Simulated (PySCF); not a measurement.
Gas-phase reaction: BHCl₂ + BH₃ ⇌ 2 BCl + 4 H

Energies from PySCF, thermal terms from the rigid-rotor harmonic-oscillator model, ideal gas at 1 bar. † marks an energy on the PBE0/def2-TZVP geometry and frequencies. CCSD(T) freezes the core. Open shells (unrestricted): H (multiplicity 2); the rest are closed-shell singlets. CCSD(T) isn't extrapolated to the basis-set limit; its ΔH°(298 K) is 1326.6 kJ in def2-SVP and 1360.3 kJ in def2-TZVPP. The harmonic model lacks anharmonicity and excited electronic states, which grow with temperature; levels with a mode under 35 cm⁻¹ are left out.

ΔH° and ΔS° at 298 K: CCSD(T)/def2-SVP† 1327 kJ, 429 J/K; CCSD(T)/def2-TZVPP† 1360 kJ, 429 J/K; M06-2X/def2-TZVP† 1395 kJ, 429 J/K.

Q: With the heat capacities included, give log10 K (1 bar) at 600, 800, 1600, 1800, 2000 K from CCSD(T)/def2-SVP†, CCSD(T)/def2-TZVPP†, M06-2X/def2-TZVP†.

A: 
| T (K) | CCSD(T)/def2-SVP† | CCSD(T)/def2-TZVPP† | M06-2X/def2-TZVP† |
|---|---|---|---|
| 600 | -92.5 | -95.5 | -98.5 |
| 800 | -63.3 | -65.5 | -67.7 |
| 1600 | -19.0 | -20.1 | -21.2 |
| 1800 | -14.1 | -15.1 | -16.1 |
| 2000 | -10.1 | -11.0 | -11.9 |
